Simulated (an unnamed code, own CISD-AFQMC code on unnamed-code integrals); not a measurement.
H2B2O, SMILES `BB=O` (charge 0, multiplicity 1).

Cartesian coordinates (Å):
```xyz
5

B     -0.6277     0.0074     0.3969
B      0.9393    -0.0111    -0.1734
O      2.0707    -0.0244    -0.5855
H     -1.2100    -1.0098     0.5831
H     -1.1722     1.0378     0.6207
```
Charge 0, multiplicity 1.

Frozen-core energies in cc-pVTZ from the unnamed code at a geometry from B3LYP-D3(BJ)/def2-TZVP; the HF reference has <S^2> = 0.00 and the T1 diagnostic is 0.019.

| level | energy (Ha) |
|---|---|
| HF | -125.45847 |
| MP2 | -125.87802 |
| CCSD | -125.89443 |

Task: Estimate the energies of CCSD(T), CCSDT, phaseless AFQMC, CISD trial (own CISD-AFQMC code on the unnamed code integrals; ±0.40 mHa) and CCSDT(Q), and give each level's difference from CCSDT(Q).

Result: 
| level | energy (Ha) | difference from CCSDT(Q) (mHa) |
|---|---|---|
| MP2 | -125.87802 | 36.71 |
| CCSD | -125.89443 | 20.31 |
| CCSD(T) | -125.91294 | 1.80 |
| CCSDT | -125.91352 | 1.21 |
| phaseless AFQMC, CISD trial (own CISD-AFQMC code on the unnamed code integrals; ±0.40 mHa) | -125.91388 | 0.86 |
| CCSDT(Q) | -125.91473 | 0.00 |
